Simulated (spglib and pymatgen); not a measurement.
Space group P6₃/mcm (No. 193); a = 8.9997 Å, b = 8.9997 Å, c = 6.6962 Å, α = 90.00°, β = 90.00°, γ = 120.00°

| atom | site | symmetry | x | y | z |
|---|---|---|---|---|---|
| Y | 4d | 3.2 | 0.3333 | 0.6667 | 0.0000 |
| Y | 6g | m2m | 0.2385 | 0.2385 | 0.2500 |
| Tl | 6g | m2m | 0.5985 | 0.5985 | 0.2500 |

The cell is strained by -3 % along [010]; perpendicular directions and fractional coordinates are kept.

Question: Give the symmetry of the changed crystal and its independent sites.

Answer: Orthorhombic, point group mmm (order 8, from 24), Pearson symbol oS32. Sites in one of the equivalent settings:

Space group Cmcm (No. 63); a = 15.588 Å, b = 8.730 Å, c = 6.696 Å, α = β = γ = 90.00°

| atom | site | symmetry | x | y | z |
|---|---|---|---|---|---|
| Y | 8e | 2.. | 0.3333 | 0.0000 | 0.0000 |
| Y | 8g | ..m | 0.1192 | 0.1192 | 0.7500 |
| Y | 4c | m2m | 0.0000 | 0.2385 | 0.2500 |
| Tl | 8g | ..m | 0.2008 | 0.2008 | 0.2500 |
| Tl | 4c | m2m | 0.0000 | 0.5985 | 0.2500 |

The structure is the DFT-relaxed one (GGA, GGA+U or r2SCAN) of Materials Project entry mp-1188434. Analysis: spglib and pymatgen, 0.01 Å.
